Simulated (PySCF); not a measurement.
Gas-phase reaction: B(OH)3 + F2 → BF(OH)2 + HOF

Computed with PySCF and rigid-rotor harmonic-oscillator thermochemistry at 1 bar. † marks an energy on the PBE0/def2-TZVP geometry and frequencies; other levels use their own. 6-31G* has spherical d functions here. All species are closed-shell singlets. B3LYP is the form with VWN-RPA correlation. BF(OH)2: computed as isolated molecules; such fragments, hydroxides, amides, oligomers or adducts are transient or little studied in the gas. The harmonic model lacks anharmonicity and excited electronic states, which grow with temperature; levels with a mode under 35 cm⁻¹ are left out. Internal rotation in B(OH)3, BF(OH)2 is treated as a harmonic vibration of one conformer, which makes the entropy rough.

ΔH° and ΔS° at 298 K: B3LYP/6-31G* -136 kJ, 30 J/K; B3LYP/def2-TZVP† -138 kJ, 30 J/K; BLYP/def2-TZVP† -133 kJ, 30 J/K.

Task: With the heat capacities included, give log10 K (1 bar) at 800, 1000, 1400, 1600, 1800 K from B3LYP/6-31G*, B3LYP/def2-TZVP†, BLYP/def2-TZVP†.

Result: 
```tsv
T (K)	B3LYP/6-31G*	B3LYP/def2-TZVP†	BLYP/def2-TZVP†
800	10.3	10.5	10.2
1000	8.5	8.7	8.4
1400	6.4	6.5	6.4
1600	5.8	5.9	5.7
1800	5.3	5.4	5.2
```
